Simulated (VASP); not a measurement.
# LaCuSeO: the band gap, functional by functional, part 2 of 3

How does the band gap of LaCuSeO depend on the functional? The starting structure is a measured crystal structure from the Crystallography Open Database. The atoms were first relaxed with LDA in that cell, in a run that isn't shown, and the relaxed structure is the one below. Meshes and data sets differ where the inputs say so.

VASP 6.6.1.

Results so far: LDA 1.419 eV; PBE 1.503 eV.

### Step 4. Bands with r2SCAN

Level of this step: r2SCAN; plane waves and PAW (La, Se, Cu, O) (VASP).

r2SCAN adds the kinetic-energy density, costs more than a GGA and is run with LASPH.

Contents of INCAR:

```
SYSTEM = LaCuSeO
PREC = Accurate
ENCUT = 460
EDIFF = 1E-06
NELM = 100
ISMEAR = 0
SIGMA = 0.03
LREAL = .FALSE.
ALGO = Normal
METAGGA = R2SCAN
LASPH = .TRUE.
NBANDS = 54
LORBIT = 11
LWAVE = .FALSE.
LCHARG = .FALSE.
KPAR = 8
```

Contents of POSCAR:

```
LaCuSeO
1.0
    4.0671200000      0.0000000000      0.0000000000
    0.0000000000      4.0671200000      0.0000000000
    0.0000000000      0.0000000000      8.7975000000
La Se Cu O
2 2 2 2
Direct
    0.0000000000      0.5000000000      0.8615238385
    0.5000000000      0.0000000000      0.1384761615
    0.0000000000      0.5000000000      0.3353802101
    0.5000000000      0.0000000000      0.6646197899
    0.0000000000      0.0000000000      0.5000000000
    0.5000000000      0.5000000000      0.5000000000
    0.0000000000      0.0000000000      0.0000000000
    0.5000000000      0.5000000000      0.0000000000
```

Contents of KPOINTS:

```
Automatic mesh
0
Gamma
6 6 4
0 0 0
```

Contents of KPOINTS_OPT:

```
Line mode
8
Line-mode
Reciprocal
  0.00000000   0.00000000   0.00000000 GAMMA
  0.00000000   0.50000000   0.00000000 X

  0.00000000   0.50000000   0.00000000 X
  0.50000000   0.50000000   0.00000000 M

  0.50000000   0.50000000   0.00000000 M
  0.00000000   0.00000000   0.00000000 GAMMA

  0.00000000   0.00000000   0.00000000 GAMMA
  0.00000000   0.00000000   0.50000000 Z

  0.00000000   0.00000000   0.50000000 Z
  0.00000000   0.50000000   0.50000000 R

  0.00000000   0.50000000   0.50000000 R
  0.50000000   0.50000000   0.50000000 A

  0.50000000   0.50000000   0.50000000 A
  0.00000000   0.00000000   0.50000000 Z

  0.00000000   0.50000000   0.00000000 X
  0.00000000   0.50000000   0.50000000 R

  0.50000000   0.50000000   0.00000000 M
  0.50000000   0.50000000   0.50000000 A
```

The projector-augmented-wave data sets are La, Se, Cu and O (PBE family, release 64).

Run with:

```bash
mpirun -np 8 vasp_std
```

The program printed:

```text
[banner, memory and clock lines left out]
running    8 mpi-ranks, on    1 nodes
[...]
[... a notice as in an earlier step ...]

|                                                                             |
|               ----> ADVICE to this user running VASP <----                  |
|                                                                             |
|     You enforced a specific xc type in the INCAR file but a different       |
|     [... a line on the potential file left out ...]
|     I HOPE YOU KNOW WHAT YOU ARE DOING!                                     |
|                                                                             |

 LDA part: xc-table for (None), standard interpolation
 POSCAR, INCAR and KPOINTS ok, starting setup
[...]
entering main loop
       N       E                     dE             d eps       ncg     rms          rms(c)
DAV:   1     0.643060713491E+03    0.64306E+03   -0.23246E+04  3334   0.173E+03
DAV:   2     0.316897324640E+02   -0.61137E+03   -0.53032E+03  3456   0.357E+02
[...]
DAV:  17    -0.139692200550E+03    0.20096E-07   -0.13647E-05  5104   0.210E-02    0.334E-03
DAV:  18    -0.139692200836E+03   -0.28613E-06   -0.70779E-06  4336   0.165E-02
   1 F= -.13969220E+03 E0= -.13969220E+03  d E =-.568562E-17
 Start KPOINTS_OPT (optional k-point list driver)
k-point batch [1-30\72]
       N       E                     dE             ncg
DAV:   1     0.199198448227E+05   -0.12261E+05     3342
DAV:   2     0.198860404897E+04   -0.17931E+05     3424
DAV:   3    -0.291118898807E+04   -0.48998E+04     4054
DAV:   4    -0.356514899017E+04   -0.65396E+03     5170
[...]
DAV:   9    -0.360095549347E+04   -0.45466E-03     5568
DAV:  10    -0.360095552563E+04   -0.32162E-04     5120
DAV:  11    -0.360095552656E+04   -0.92894E-06     3408
[...]
k-point batch [61-72\72]
       N       E                     dE             ncg
DAV:   1     0.368698734500E+05   -0.16409E+05     1302
DAV:   2     0.297914239479E+05   -0.70784E+04     1400
DAV:   3     0.278329645103E+05   -0.19585E+04     1646
DAV:   4     0.275836326288E+05   -0.24933E+03     2056
[...]
DAV:   9     0.275700717666E+05   -0.16204E-03     2320
DAV:  10     0.275700717549E+05   -0.11770E-04     2136
DAV:  11     0.275700717545E+05   -0.32938E-06     1432
```

It took 2.1 min on 8 MPI ranks of Intel Xeon 6975P-C (Granite Rapids), shared host; peak memory 3.7 GiB; 15 min of CPU time.

From OUTCAR (step 4):

```text
  Total       -0.2041179     -0.2041179      0.1417402      0.0000000      0.0000000     -0.0000000
  in kB       -2.2472861     -2.2472861      1.5605240      0.0000000      0.0000000     -0.0000000
  external PRESSURE =      -0.9780160 kB  Pullay stress =       0.0000000 kB

 POSITION                                       TOTAL-FORCE (eV/Angst)
 -----------------------------------------------------------------------------------
      0.00000      2.03356      7.57926        -0.000000     -0.000000     -0.282830
      2.03356      0.00000      1.21824         0.000000     -0.000000      0.282830
      0.00000      2.03356      2.95051         0.000000      0.000000     -0.228401
      2.03356      0.00000      5.84699         0.000000     -0.000000      0.228401
      0.00000      0.00000      4.39875         0.000000     -0.000000      0.000000
      2.03356      2.03356      4.39875         0.000000      0.000000      0.000000
      0.00000      0.00000      0.00000         0.000000     -0.000000      0.000000
      2.03356      2.03356      0.00000        -0.000000      0.000000      0.000000
 -----------------------------------------------------------------------------------
    total drift:                                0.000000      0.000000      0.000000

  FREE ENERGIE OF THE ION-ELECTRON SYSTEM (eV)
  ---------------------------------------------------
  free  energy   TOTEN  =      -139.6922008364 eV

  energy  without entropy=     -139.6922008364  energy(sigma->0) =     -139.69220084

[... 2 parts as in an earlier step ...]

[... 1 further part left out ...]
[key lines of the parts left out:]
E-fermi :   7.1288
```

r2SCAN gives a direct gap of 1.833 eV. The least gap is +0.413 eV from that of LDA.

### Step 5. Bands with TB-mBJ

TB-mBJ is a local potential fitted to gaps: it costs far less than a hybrid but gives no energy. Its energies, forces and stress mean nothing.

Changes to INCAR since step 4:

```diff
@@ -4,3 +4,3 @@
 EDIFF = 1E-06
-NELM = 100
+NELM = 150
 ISMEAR = 0
@@ -9,3 +9,3 @@
 ALGO = Normal
-METAGGA = R2SCAN
+METAGGA = MBJ
 LASPH = .TRUE.
```

POSCAR is that of step 4.

KPOINTS is that of step 4.

KPOINTS_OPT is that of step 4.

Run with:

```bash
mpirun -np 8 vasp_std
```

The program printed:

```text
[banner, memory and clock lines left out]
running    8 mpi-ranks, on    1 nodes
[...]
[... a notice as in an earlier step ...]

 [... a notice as in an earlier step ...]

 LDA part: xc-table for (None), standard interpolation
 POSCAR, INCAR and KPOINTS ok, starting setup
[...]
entering main loop
       N       E                     dE             d eps       ncg     rms          rms(c)
DAV:   1     0.189413876842E+04    0.18941E+04   -0.22911E+04  3478   0.181E+03
DAV:   2     0.132094549164E+04   -0.57319E+03   -0.50410E+03  3342   0.429E+02
DAV:   3     0.114409242036E+04   -0.17685E+03   -0.16298E+03  3818   0.203E+02
DAV:   4     0.111485504005E+04   -0.29237E+02   -0.28107E+02  5116   0.854E+01
[...]
DAV:   8     0.103708526952E+04    0.96766E+02   -0.10684E+03  5640   0.190E+02    0.611E+01
DAV:   9     0.114728336542E+04    0.11020E+03   -0.36848E+02  6064   0.109E+02    0.461E+01
DAV:  10     0.116946742903E+04    0.22184E+02   -0.84695E+01  5864   0.561E+01    0.384E+01
[... 130 further cycles ...]
[...]
|     density mixing parameters otherwise.                                    |
|                                                                             |

   1 F= 0.12141276E+04 E0= 0.12141283E+04  d E =-.122892E-02
 Start KPOINTS_OPT (optional k-point list driver)
k-point batch [1-30\72]
       N       E                     dE             ncg
DAV:   1     0.336993622720E+05    0.15189E+04     3384
DAV:   2     0.141018530436E+05   -0.19598E+05     3352
DAV:   3     0.897504409081E+04   -0.51268E+04     4678
DAV:   4     0.852671795765E+04   -0.44833E+03     5812
[...]
DAV:  11     0.847179137196E+04   -0.32026E-04     5272
DAV:  12     0.847179136997E+04   -0.19901E-05     3888
DAV:  13     0.847179136961E+04   -0.36004E-06     3504
[...]
k-point batch [61-72\72]
       N       E                     dE             ncg
DAV:   1     0.424087304233E+05   -0.10870E+05     1328
DAV:   2     0.346507069116E+05   -0.77580E+04     1328
DAV:   3     0.325881569050E+05   -0.20626E+04     1870
DAV:   4     0.324248199364E+05   -0.16334E+03     2214
[...]
DAV:  11     0.323991699504E+05   -0.16729E-04     2184
DAV:  12     0.323991699490E+05   -0.14462E-05     1656
DAV:  13     0.323991699488E+05   -0.13084E-06     1344
```

Elapsed: 4.9 min, on 8 MPI ranks; peak memory 4 GiB.

Parts of OUTCAR (step 5):

```text
  Total       15.2318067     15.2318067     39.3787308      0.0000000      0.0000000      0.0000000
  in kB      167.6983366    167.6983366    433.5498583      0.0000000      0.0000000      0.0000000
  external PRESSURE =     256.3155105 kB  Pullay stress =       0.0000000 kB

 POSITION                                       TOTAL-FORCE (eV/Angst)
 -----------------------------------------------------------------------------------
      0.00000      2.03356      7.57926         0.000000      0.000000     -9.416151
      2.03356      0.00000      1.21824        -0.000000      0.000000      9.416151
      0.00000      2.03356      2.95051         0.000000     -0.000000     -1.552817
      2.03356      0.00000      5.84699         0.000000     -0.000000      1.552817
      0.00000      0.00000      4.39875         0.000000      0.000000     -0.000000
      2.03356      2.03356      4.39875        -0.000000      0.000000     -0.000000
      0.00000      0.00000      0.00000         0.000000      0.000000     -0.000000
      2.03356      2.03356      0.00000         0.000000      0.000000     -0.000000
 -----------------------------------------------------------------------------------
    total drift:                                0.000000      0.000000      0.000000

  FREE ENERGIE OF THE ION-ELECTRON SYSTEM (eV)
  ---------------------------------------------------
  free  energy   TOTEN  =      1214.1276472339 eV

  energy  without entropy=     1214.1288761511  energy(sigma->0) =     1214.12826169

[... 2 parts as in an earlier step ...]

[... 1 further part left out ...]
[key lines of the parts left out:]
E-fermi :  11.1272
```

The log as kept lacks single lines of electronic cycles.

The electronic loop didn't reach EDIFF within its 150 cycles (NELM).

### Step 6. Bands with LDA+U (Cu d 7 eV)

The U is chosen by hand, not computed for this crystal, and pushes the named shell towards whole occupations.

Contents of INCAR:

```
SYSTEM = LaCuSeO
PREC = Accurate
ENCUT = 460
EDIFF = 1E-06
NELM = 100
ISMEAR = 0
SIGMA = 0.03
LREAL = .FALSE.
ALGO = Normal
GGA = CA
NBANDS = 54
LDAU = .TRUE.
LDAUTYPE = 2
LDAUL = -1 -1 2 -1
LDAUU = 0 0 7 0
LDAUJ = 0 0 0 0
LDAUPRINT = 1
LASPH = .TRUE.
LMAXMIX = 6
LORBIT = 11
LWAVE = .FALSE.
LCHARG = .FALSE.
KPAR = 8
```

POSCAR is that of step 5.

KPOINTS is that of step 5.

KPOINTS_OPT is that of step 5.

Potentials, in the order of the species: La, Se, Cu and O (LDA family, release 64).

Run with:

```bash
mpirun -np 8 vasp_std
```

The program printed:

```text
[banner, memory and clock lines left out]
running    8 mpi-ranks, on    1 nodes
[...]
[... a notice as in an earlier step ...]

 LDA part: xc-table for (Slater(with rela. corr.)+CA(PZ))
 , standard interpolation
 POSCAR, INCAR and KPOINTS ok, starting setup
[...]
entering main loop
       N       E                     dE             d eps       ncg     rms          rms(c)
DAV:   1     0.713327864690E+03    0.71333E+03   -0.22918E+04  3376   0.173E+03
DAV:   2     0.136106640986E+03   -0.57722E+03   -0.49894E+03  3406   0.343E+02
DAV:   3    -0.338581701439E+02   -0.16996E+03   -0.15035E+03  4094   0.196E+02
DAV:   4    -0.576478018056E+02   -0.23790E+02   -0.23131E+02  5094   0.766E+01
[...]
DAV:  15    -0.529593757212E+02   -0.65743E-05   -0.61014E-05  5312   0.478E-02    0.151E-02
DAV:  16    -0.529593724599E+02    0.32613E-05   -0.72783E-06  4072   0.188E-02    0.653E-03
DAV:  17    -0.529593719903E+02    0.46964E-06   -0.41758E-06  3848   0.962E-03
   1 F= -.52959372E+02 E0= -.52959372E+02  d E =-.395431E-28
 Start KPOINTS_OPT (optional k-point list driver)
k-point batch [1-30\72]
       N       E                     dE             ncg
DAV:   1     0.181535414236E+05   -0.14027E+05     3388
DAV:   2     0.142449657369E+04   -0.16729E+05     3368
DAV:   3    -0.339975302176E+04   -0.48242E+04     3880
DAV:   4    -0.407744134240E+04   -0.67769E+03     5186
[...]
DAV:  10    -0.411849655509E+04   -0.35899E-04     5114
DAV:  11    -0.411849655630E+04   -0.12095E-05     3352
DAV:  12    -0.411849655658E+04   -0.27981E-06     2244
[...]
k-point batch [61-72\72]
       N       E                     dE             ncg
DAV:   1     0.362109038513E+05   -0.17068E+05     1316
DAV:   2     0.296096863678E+05   -0.66012E+04     1352
DAV:   3     0.276447429131E+05   -0.19649E+04     1608
DAV:   4     0.273831988935E+05   -0.26154E+03     1988
[...]
DAV:   9     0.273657890319E+05   -0.17881E-03     2368
DAV:  10     0.273657890214E+05   -0.10526E-04     2168
DAV:  11     0.273657890210E+05   -0.41669E-06     1400
```

It took 48 s on 8 MPI ranks; peak memory 3.5 GiB; 5.6 min of CPU time.

Parts of OUTCAR (step 6):

```text
  Total       -5.7561836     -5.7561836     -4.6915409      0.0000000      0.0000000     -0.0000000
  in kB      -63.3741249    -63.3741249    -51.6526773      0.0000000      0.0000000     -0.0000000
  external PRESSURE =     -59.4669757 kB  Pullay stress =       0.0000000 kB

 POSITION                                       TOTAL-FORCE (eV/Angst)
 -----------------------------------------------------------------------------------
      0.00000      2.03356      7.57926        -0.000000     -0.000000      0.100784
      2.03356      0.00000      1.21824        -0.000000     -0.000000     -0.100784
      0.00000      2.03356      2.95051        -0.000000      0.000000      0.056539
      2.03356      0.00000      5.84699        -0.000000     -0.000000     -0.056539
      0.00000      0.00000      4.39875        -0.000000     -0.000000     -0.000000
      2.03356      2.03356      4.39875         0.000000     -0.000000     -0.000000
      0.00000      0.00000      0.00000        -0.000000     -0.000000     -0.000000
      2.03356      2.03356      0.00000        -0.000000      0.000000     -0.000000
 -----------------------------------------------------------------------------------
    total drift:                                0.000000      0.000000      0.000000

  FREE ENERGIE OF THE ION-ELECTRON SYSTEM (eV)
  ---------------------------------------------------
  free  energy   TOTEN  =       -52.9593719903 eV

  energy  without entropy=      -52.9593719903  energy(sigma->0) =      -52.95937199

[... 2 parts as in an earlier step ...]

[... 1 further part left out ...]
[key lines of the parts left out:]
E-fermi :   6.5702
```

LDA+U (Cu d 7 eV) gives a direct gap of 1.851 eV. The least gap is +0.432 eV from that of LDA.

### Step 7. Bands with r2SCAN+U (Cu d 3.5 eV)

Changes to INCAR since step 6:

```diff
@@ -9,3 +9,4 @@
 ALGO = Normal
-GGA = CA
+METAGGA = R2SCAN
+LASPH = .TRUE.
 NBANDS = 54
@@ -14,6 +15,5 @@
 LDAUL = -1 -1 2 -1
-LDAUU = 0 0 7 0
+LDAUU = 0 0 3.5 0
 LDAUJ = 0 0 0 0
 LDAUPRINT = 1
-LASPH = .TRUE.
 LMAXMIX = 6
```

POSCAR is that of step 6.

KPOINTS is that of step 6.

KPOINTS_OPT is that of step 6.

Potentials, in the order of the species: La, Se, Cu and O (PBE family, release 64).

Run with:

```bash
mpirun -np 8 vasp_std
```

The program printed:

```text
[... set-up lines as in an earlier step ...]
 entering main loop
       N       E                     dE             d eps       ncg     rms          rms(c)
DAV:   1     0.648989507936E+03    0.64899E+03   -0.23397E+04  3372   0.174E+03
DAV:   2     0.361389453459E+02   -0.61285E+03   -0.53203E+03  3478   0.354E+02
DAV:   3    -0.135912286721E+03   -0.17205E+03   -0.15458E+03  4222   0.200E+02
DAV:   4    -0.158947199434E+03   -0.23035E+02   -0.22250E+02  5170   0.776E+01
[...]
DAV:  13    -0.137695045216E+03   -0.49253E-04   -0.60200E-04  5824   0.146E-01    0.155E-02
DAV:  14    -0.137695051144E+03   -0.59281E-05   -0.57360E-05  5368   0.489E-02    0.116E-02
DAV:  15    -0.137695051794E+03   -0.64996E-06   -0.85483E-06  5456   0.155E-02
   1 F= -.13769505E+03 E0= -.13769505E+03  d E =-.213696E-13
 Start KPOINTS_OPT (optional k-point list driver)
k-point batch [1-30\72]
       N       E                     dE             ncg
DAV:   1     0.194110009598E+05   -0.12769E+05     3370
DAV:   2     0.159726191479E+04   -0.17814E+05     3432
DAV:   3    -0.343460214624E+04   -0.50319E+04     4036
DAV:   4    -0.407441962486E+04   -0.63982E+03     5168
[...]
DAV:  10    -0.410905295808E+04   -0.47524E-04     4888
DAV:  11    -0.410905295934E+04   -0.12581E-05     3568
DAV:  12    -0.410905295959E+04   -0.25075E-06     2568
[...]
k-point batch [61-72\72]
       N       E                     dE             ncg
DAV:   1     0.366782321512E+05   -0.16600E+05     1308
DAV:   2     0.296435392725E+05   -0.70347E+04     1384
DAV:   3     0.276399020463E+05   -0.20036E+04     1630
DAV:   4     0.273822734382E+05   -0.25763E+03     2026
[...]
DAV:   9     0.273683089162E+05   -0.17271E-03     2304
DAV:  10     0.273683089056E+05   -0.10580E-04     2168
DAV:  11     0.273683089053E+05   -0.36223E-06     1448
```

Run time: 2 min. Hardware: 8 MPI ranks; peak memory 3.6 GiB.

Parts of OUTCAR (step 7):

```text
  Total       -0.1370689     -0.1370689      0.3111157      0.0000000      0.0000000      0.0000000
  in kB       -1.5090939     -1.5090939      3.4253053      0.0000000      0.0000000      0.0000000
  external PRESSURE =       0.1357058 kB  Pullay stress =       0.0000000 kB

 POSITION                                       TOTAL-FORCE (eV/Angst)
 -----------------------------------------------------------------------------------
      0.00000      2.03356      7.57926        -0.000000     -0.000000     -0.236353
      2.03356      0.00000      1.21824        -0.000000      0.000000      0.236353
      0.00000      2.03356      2.95051        -0.000000     -0.000000     -0.231255
      2.03356      0.00000      5.84699        -0.000000     -0.000000      0.231255
      0.00000      0.00000      4.39875        -0.000000     -0.000000      0.000000
      2.03356      2.03356      4.39875         0.000000     -0.000000      0.000000
      0.00000      0.00000      0.00000        -0.000000     -0.000000      0.000000
      2.03356      2.03356      0.00000        -0.000000      0.000000      0.000000
 -----------------------------------------------------------------------------------
    total drift:                                0.000000      0.000000      0.000000

  FREE ENERGIE OF THE ION-ELECTRON SYSTEM (eV)
  ---------------------------------------------------
  free  energy   TOTEN  =      -137.6950517937 eV

  energy  without entropy=     -137.6950517937  energy(sigma->0) =     -137.69505179

[... 2 parts as in an earlier step ...]

[... 1 further part left out ...]
[key lines of the parts left out:]
E-fermi :   6.7836
```

r2SCAN+U (Cu d 3.5 eV) gives a direct gap of 2.106 eV. The least gap is +0.687 eV from that of LDA.

(Continued in part 3 of 3.)

[Lines on the potential files, build, host, timing and source positions are cut from VASP's logs without a mark.]

[Logs are printed without paths, hosts, clocks, repeated set-up lines and the standing remarks that a program may print on its own settings, such as how far it seeks lower states.]

[Hosts, paths, dates, database ids (printed as entryN), source tags and the programs' standing remarks are cut or masked in the printed files.]
